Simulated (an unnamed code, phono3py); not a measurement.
# ZnS (F-43m): solver, mesh and scattering choices in phono3py, part 3 of 4

The second- and third-order constants of ZnS come from an earlier supercell run; what does phono3py make of them?

Measurements to reproduce:
- thermal conductivity 27 W/m/K near room temperature (given in “Combining the AFLOW GIBBS and Elastic Libraries to efficiently and robustly screen thermo-mechanical properties of solids”, 2017, arXiv:1611.05714)

The unnamed code and phono3py 4.10.0; DFT LDA, scalar-relativistic, plane waves, PAW; PAW set soft_1 (the session's first sound run).

So far, κ at 300 K (W/m/K): step 3 (relaxation-time solution) 64.3; step 7 (q-mesh of the transport sums 7×7×7) 45.7; step 8 (q-mesh of the transport sums 11×11×11) 73.8; step 9 (q-mesh of the transport sums 15×15×15) 63.2; step 10 (q-mesh of the transport sums 19×19×19) 66.0.

The database entry behind the starting cell differs from later determinations by our own check (about 0.1 % short), so it need not match the best structure at ambient conditions.

## 13. Boundary scattering, third order supercell 4×4×4, supercell 8×8×8

A boundary term v/L is added to each rate, a simple model of grains or a thin sample.

This step: DFT LDA, scalar-relativistic, plane waves, PAW; PAW set soft_1; phono3py on the unnamed code's force constants (phono3py 4.10.0).

The input, phono3py.yaml:

```yaml
phono3py:
  version: "4.10.0"
  frequency_unit_conversion_factor: 15.633302
  symmetry_tolerance: 1.00000e-05

physical_unit:
  atomic_mass: "AMU"
  length: "angstrom"

space_group:
  type: "F-43m"
  number: 216
  Hall_symbol: "F -4 2 3"

primitive_matrix:
- [  1.000000000000000,  0.000000000000000,  0.000000000000000 ]
- [  0.000000000000000,  1.000000000000000,  0.000000000000000 ]
- [  0.000000000000000,  0.000000000000000,  1.000000000000000 ]

supercell_matrix:
- [   4,   0,   0 ]
- [   0,   4,   0 ]
- [   0,   0,   4 ]

# [primitive_cell block left out]
unit_cell:
  lattice:
  - [     0.000000000000000,     2.648356991800000,     2.648356991800000 ] # a
  - [     2.648356991800000,     0.000000000000000,     2.648356991800000 ] # b
  - [     2.648356991800000,     2.648356991800000,     0.000000000000000 ] # c
  points:
  - symbol: Zn # 1
    coordinates: [  0.250000000000000,  0.250000000000000,  0.250000000000000 ]
    mass: 65.380000
    reduced_to: 1
  - symbol: S # 2
    coordinates: [  0.000000000000000,  0.000000000000000,  0.000000000000000 ]
    mass: 32.060000
    reduced_to: 2

# [supercell block left out]
phonon_supercell_matrix:
- [   8,   0,   0 ]
- [   0,   8,   0 ]
- [   0,   0,   8 ]

# [phonon_primitive_cell block left out]
# [phonon_supercell block left out]
nac:
  born_effective_charge:
  - # 1 (Zn)
    - [  1.898162144777372,  0.000000000000000,  0.000000000000000 ]
    - [  0.000000000000000,  1.898162144777372,  0.000000000000000 ]
    - [  0.000000000000000,  0.000000000000000,  1.898162144777372 ]
  - # 2 (S)
    - [ -1.898162144777372,  0.000000000000000,  0.000000000000000 ]
    - [  0.000000000000000, -1.898162144777372,  0.000000000000000 ]
    - [  0.000000000000000,  0.000000000000000, -1.898162144777372 ]
  dielectric_constant:
    - [  6.175003990077526,  0.000000000000000,  0.000000000000000 ]
    - [  0.000000000000000,  6.175003990077526,  0.000000000000000 ]
    - [  0.000000000000000,  0.000000000000000,  6.175003990077525 ]
  unit_conversion_factor: 14.399645
```

Run with:

```bash
$ phono3py phono3py.yaml --mesh 21 21 21 --br --isotope --boundary-mfp 0.01 --ts 100 150 200 300 400 500 600 800
```

Output:

```text
[banner, memory and clock lines left out]
Rust backend (phonors) using rayon (8 threads).
Running in phono3py.load mode.
Spglib version 2.8.0
----------------------------- General settings -----------------------------
Run mode: conductivity-RTA
HDF5 data compression filter: gzip
Crystal structure was read from "phono3py.yaml".
Supercell (dim): [4 4 4]
Phonon supercell (dim-fc2): [8 8 8]
Primitive matrix:
  [1. 0. 0.]
  [0. 1. 0.]
  [0. 0. 1.]
Spacegroup: F-43m (216)
Use -v option to watch primitive cell, unit cell, and supercell structures.
NAC parameters were read from "phono3py.yaml".
fc3 was read from "fc3.hdf5".
fc2 was read from "fc2.hdf5".
----------------------------- Force constants ------------------------------
Max drift of fc3: 0.00000600 (xzy) 0.00000600 (xzy) 0.00000600 (xyz)
Max drift of fc2: -0.00001600 (xx) -0.00001600 (xx)
--------------------------- Calculation settings ---------------------------
Non-analytical term correction (NAC): True
NAC unit conversion factor:  14.39964
BZ integration: Tetrahedron-method
Temperature:  100.0  150.0  200.0  300.0  400.0 ... 800.0
Cutoff frequency: 0.01
Mesh sampling: [ 21 21 21 ]
Generating grid system ... [ 21 21 21 ]
fc3-r2q-transformation over three atoms: True
--------------------------- Phonon calculations ----------------------------
  PRB 50, 13035(R) (1994), PRB 55, 10355 (1997)
  G-cutoff distance: 1.24, Number of G-points: 307, Lambda: 0.32
Running harmonic phonon calculations...
-------------------- Lattice thermal conductivity (RTA) --------------------
Running heat capacity calculations...
Running velocity calculations...
Running isotope scattering calculations with tetrahedron method...
======================= Grid point 0 (1/286) =======================
q-point: ( 0.00  0.00  0.00)
Boundary mean free path (micrometer): 0.01000
Mass variance parameters: 5.98e-04 1.65e-04
Number of triplets: 286
Frequency     group velocity (x, y, z)     |gv|
  -0.009   (   0.000    0.000    0.000)    0.000
  -0.009   (   0.000    0.000    0.000)    0.000
  -0.009   (   0.000    0.000    0.000)    0.000
   8.716   (  -0.000    0.000    0.000)    0.000
   8.716   (  -0.000    0.000    0.000)    0.000
   8.716   (  -0.000    0.000    0.000)    0.000
======================= Grid point 1 (2/286) =======================
q-point: ( 0.05  0.00  0.00)
Boundary mean free path (micrometer): 0.01000
Mass variance parameters: 5.98e-04 1.65e-04
Number of triplets: 891
Frequency     group velocity (x, y, z)     |gv|
   0.396   ( -14.891   14.891   14.891)   25.792
   0.396   ( -14.891   14.891   14.891)   25.792
   0.954   ( -34.582   34.582   34.582)   59.897
   8.728   (  -0.888    0.888    0.888)    1.539
   8.728   (  -0.888    0.888    0.888)    1.539
  10.403   (   0.111   -0.111   -0.111)    0.192
[283 grid points left out]
======================= Grid point 2458 (286/286) =======================
q-point: ( 0.71  0.48  0.24)
Boundary mean free path (micrometer): 0.01000
Mass variance parameters: 5.98e-04 1.65e-04
Number of triplets: 2431
Frequency     group velocity (x, y, z)     |gv|
   3.168   (   0.000    0.623    2.389)    2.469
   3.631   (  -0.000    2.699    0.204)    2.707
   5.907   (  -0.000   -1.635    1.826)    2.451
   9.351   (   0.000   -0.561   -0.478)    0.737
   9.838   (   0.000    0.154    2.126)    2.132
  10.478   (  -0.000    0.815   -0.352)    0.887
=================== End of collection of collisions ===================
----------- Thermal conductivity (W/m-k) with tetrahedron method -----------
#  T(K)        xx         yy         zz         yz         xz         xy
  100.0       3.588      3.588      3.588      0.000     -0.000     -0.000
  150.0       3.763      3.763      3.763      0.000     -0.000     -0.000
  200.0       3.719      3.719      3.719      0.000     -0.000     -0.000
  300.0       3.521      3.521      3.521      0.000     -0.000     -0.000
  400.0       3.327      3.327      3.327      0.000     -0.000     -0.000
  500.0       3.159      3.159      3.159      0.000     -0.000     -0.000
  600.0       3.016      3.016      3.016      0.000     -0.000     -0.000
  800.0       2.784      2.784      2.784      0.000     -0.000     -0.000

Thermal conductivity related properties were written into
"kappa-m212121.hdf5".
Summary of calculation was written in "phono3py.yaml".
```

The job ended after 5 min (8 threads of AMD EPYC 7R43, shared host; peak memory 0.26 GiB).

Numbers from this step:

| Item | Value |
| --- | --- |
| κ at 300 K | 3.521 W/m/K |
| κ xx, yy, zz at 300 K | 3.521, 3.521, 3.521 W/m/K |

W/m/K. Kappa, by row:

```
T (K)     xx     yy     zz  yz  xz  xy
  100  3.588  3.588  3.588   0   0   0
  150  3.763  3.763  3.763   0   0   0
  200  3.719  3.719  3.719   0   0   0
  300  3.521  3.521  3.521   0   0   0
  400  3.327  3.327  3.327   0   0   0
  500  3.159  3.159  3.159   0   0   0
  600  3.016  3.016  3.016   0   0   0
  800  2.784  2.784  2.784   0   0   0
```

κ at 300 K goes from 64.3 in the base run to 3.52 W/(m K).

## 14. Boundary scattering, third order supercell 4×4×4, supercell 8×8×8 (run 2)

A boundary term v/L is added to each rate, a simple model of grains or a thin sample.

phono3py.yaml is that of step 13.

Run with:

```bash
$ phono3py phono3py.yaml --mesh 21 21 21 --br --isotope --boundary-mfp 100 --ts 100 150 200 300 400 500 600 800
```

Output:

```text
[banner, memory and clock lines left out]
Rust backend (phonors) using rayon (8 threads).
Running in phono3py.load mode.
Spglib version 2.8.0
----------------------------- General settings -----------------------------
Run mode: conductivity-RTA
HDF5 data compression filter: gzip
Crystal structure was read from "phono3py.yaml".
Supercell (dim): [4 4 4]
Phonon supercell (dim-fc2): [8 8 8]
Primitive matrix:
  [1. 0. 0.]
  [0. 1. 0.]
  [0. 0. 1.]
Spacegroup: F-43m (216)
Use -v option to watch primitive cell, unit cell, and supercell structures.
NAC parameters were read from "phono3py.yaml".
fc3 was read from "fc3.hdf5".
fc2 was read from "fc2.hdf5".
----------------------------- Force constants ------------------------------
Max drift of fc3: 0.00000600 (xzy) 0.00000600 (xzy) 0.00000600 (xyz)
Max drift of fc2: -0.00001600 (xx) -0.00001600 (xx)
--------------------------- Calculation settings ---------------------------
Non-analytical term correction (NAC): True
NAC unit conversion factor:  14.39964
BZ integration: Tetrahedron-method
Temperature:  100.0  150.0  200.0  300.0  400.0 ... 800.0
Cutoff frequency: 0.01
Mesh sampling: [ 21 21 21 ]
Generating grid system ... [ 21 21 21 ]
fc3-r2q-transformation over three atoms: True
--------------------------- Phonon calculations ----------------------------
  PRB 50, 13035(R) (1994), PRB 55, 10355 (1997)
  G-cutoff distance: 1.24, Number of G-points: 307, Lambda: 0.32
Running harmonic phonon calculations...
-------------------- Lattice thermal conductivity (RTA) --------------------
Running heat capacity calculations...
Running velocity calculations...
Running isotope scattering calculations with tetrahedron method...
======================= Grid point 0 (1/286) =======================
q-point: ( 0.00  0.00  0.00)
Boundary mean free path (micrometer): 100.00000
Mass variance parameters: 5.98e-04 1.65e-04
Number of triplets: 286
Frequency     group velocity (x, y, z)     |gv|
  -0.009   (   0.000    0.000    0.000)    0.000
  -0.009   (   0.000    0.000    0.000)    0.000
  -0.009   (   0.000    0.000    0.000)    0.000
[...]
======================= Grid point 1 (2/286) =======================
q-point: ( 0.05  0.00  0.00)
Boundary mean free path (micrometer): 100.00000
Mass variance parameters: 5.98e-04 1.65e-04
Number of triplets: 891
Frequency     group velocity (x, y, z)     |gv|
[...]
8.728   (  -0.888    0.888    0.888)    1.539
  10.403   (   0.111   -0.111   -0.111)    0.192
[282 grid points left out]
======================= Grid point 2011 (285/286) =======================
q-point: (-0.29 -0.52  0.19)
Boundary mean free path (micrometer): 100.00000
Mass variance parameters: 5.98e-04 1.65e-04
Number of triplets: 2431
```

The job ended after 5 min (8 threads; peak memory 0.26 GiB).

The run was cut off at its time limit.

## 15. Gaussian smearing, third order supercell 4×4×4, supercell 8×8×8

A Gaussian replaces the tetrahedron method for energy conservation; its width must match the mesh.

phono3py.yaml is that of step 14.

Run with:

```bash
$ phono3py phono3py.yaml --mesh 21 21 21 --br --isotope --sigma 0.1 --ts 100 300 600
```

Output:

```text
[banner, memory and clock lines left out]
Rust backend (phonors) using rayon (8 threads).
Running in phono3py.load mode.
Spglib version 2.8.0
----------------------------- General settings -----------------------------
Run mode: conductivity-RTA
HDF5 data compression filter: gzip
Crystal structure was read from "phono3py.yaml".
Supercell (dim): [4 4 4]
Phonon supercell (dim-fc2): [8 8 8]
Primitive matrix:
  [1. 0. 0.]
  [0. 1. 0.]
  [0. 0. 1.]
Spacegroup: F-43m (216)
Use -v option to watch primitive cell, unit cell, and supercell structures.
NAC parameters were read from "phono3py.yaml".
fc3 was read from "fc3.hdf5".
fc2 was read from "fc2.hdf5".
----------------------------- Force constants ------------------------------
Max drift of fc3: 0.00000600 (xzy) 0.00000600 (xzy) 0.00000600 (xyz)
Max drift of fc2: -0.00001600 (xx) -0.00001600 (xx)
--------------------------- Calculation settings ---------------------------
Non-analytical term correction (NAC): True
NAC unit conversion factor:  14.39964
BZ integration: Smearing=0.1
Temperature:  100.0  300.0  600.0
Cutoff frequency: 0.01
Mesh sampling: [ 21 21 21 ]
Generating grid system ... [ 21 21 21 ]
fc3-r2q-transformation over three atoms: True
--------------------------- Phonon calculations ----------------------------
  PRB 50, 13035(R) (1994), PRB 55, 10355 (1997)
  G-cutoff distance: 1.24, Number of G-points: 307, Lambda: 0.32
Running harmonic phonon calculations...
-------------------- Lattice thermal conductivity (RTA) --------------------
Running heat capacity calculations...
Running velocity calculations...
Running isotope scattering calculations sigma=0.1...
======================= Grid point 0 (1/286) =======================
q-point: ( 0.00  0.00  0.00)
Boundary mean free path (millimeter): 1000.000
Mass variance parameters: 5.98e-04 1.65e-04
Number of triplets: 286
Frequency     group velocity (x, y, z)     |gv|
  -0.009   (   0.000    0.000    0.000)    0.000
  -0.009   (   0.000    0.000    0.000)    0.000
  -0.009   (   0.000    0.000    0.000)    0.000
[...]
======================= Grid point 1 (2/286) =======================
q-point: ( 0.05  0.00  0.00)
Boundary mean free path (millimeter): 1000.000
Mass variance parameters: 5.98e-04 1.65e-04
Number of triplets: 891
Frequency     group velocity (x, y, z)     |gv|
[...]
8.728   (  -0.888    0.888    0.888)    1.539
  10.403   (   0.111   -0.111   -0.111)    0.192
[252 grid points left out]
======================= Grid point 1478 (255/286) =======================
q-point: ( 0.57  0.29  0.14)
Boundary mean free path (millimeter): 1000.000
Mass variance parameters: 5.98e-04 1.65e-04
Number of triplets: 4631
```

Wall time 4.2 min (8 threads); peak memory 0.26 GiB.

The run was cut off at its time limit.

## 16. Two-phonon phase space, third order supercell 4×4×4, supercell 8×8×8

The two-phonon density of states counts the channels open to a mode, without matrix elements.

phono3py.yaml is that of step 15.

Run with:

```bash
$ phono3py phono3py.yaml --mesh 23 23 23 --jdos --gp 0 --num-freq-points 80
```

Output:

```text
[banner, memory and clock lines left out]
Rust backend (phonors) using rayon (8 threads).
Running in phono3py.load mode.
Spglib version 2.8.0
----------------------------- General settings -----------------------------
Run mode: jdos
HDF5 data compression filter: gzip
Crystal structure was read from "phono3py.yaml".
Supercell (dim): [4 4 4]
Phonon supercell (dim-fc2): [8 8 8]
Primitive matrix:
  [1. 0. 0.]
  [0. 1. 0.]
  [0. 0. 1.]
Spacegroup: F-43m (216)
Use -v option to watch primitive cell, unit cell, and supercell structures.
NAC parameters were read from "phono3py.yaml".
fc3 was read from "fc3.hdf5".
fc2 was read from "fc2.hdf5".
----------------------------- Force constants ------------------------------
Max drift of fc3: 0.00000600 (xzy) 0.00000600 (xzy) 0.00000600 (xyz)
Max drift of fc2: -0.00001600 (xx) -0.00001600 (xx)
--------------------------- Calculation settings ---------------------------
Non-analytical term correction (NAC): True
NAC unit conversion factor:  14.39964
BZ integration: Tetrahedron-method
Cutoff frequency: 0.01
Number of frequency sampling points: 80
Mesh sampling: [ 23 23 23 ]
Generating grid system ... [ 23 23 23 ]
  PRB 50, 13035(R) (1994), PRB 55, 10355 (1997)
  G-cutoff distance: 1.24, Number of G-points: 307, Lambda: 0.32
--------------------------------- Joint DOS ---------------------------------
Running harmonic phonon calculations...
======================= Grid point 0 (1/1) =======================
q-point: ( 0.00  0.00  0.00)
Number of triplets: 364
Frequency
  -0.009
  -0.009
  -0.009
   8.716
   8.716
   8.716
Tetrahedron method is used.
Calculations at 80 frequency points are divided into 8 batches.
1/8: [ 1  2  3  4  5  6  7  8  9 10]
2/8: [11 12 13 14 15 16 17 18 19 20]
3/8: [21 22 23 24 25 26 27 28 29 30]
4/8: [31 32 33 34 35 36 37 38 39 40]
5/8: [41 42 43 44 45 46 47 48 49 50]
6/8: [51 52 53 54 55 56 57 58 59 60]
7/8: [61 62 63 64 65 66 67 68 69 70]
8/8: [71 72 73 74 75 76 77 78 79 80]
JDOS is written into "jdos-m232323-g0.dat".
```

The job ended after 15 s (8 threads; peak memory 0.26 GiB; 17 s of CPU time).

(Continued in part 4 of 4.)

[Logs are printed without paths, hosts, clocks, repeated set-up lines and the standing remarks that a program may print on its own settings, such as how far it seeks lower states.]

[Hosts, paths, dates, database ids (printed as entryN), source tags and the programs' standing remarks are cut or masked in the printed files.]

[A step with changed settings may run another functional than the one named; its input shows which.]

[Pressures of single members of a volume series are the stress at the run's cutoff; with an incomplete basis they can lie off −dE/dV of the same runs, and they are not shown converged.]
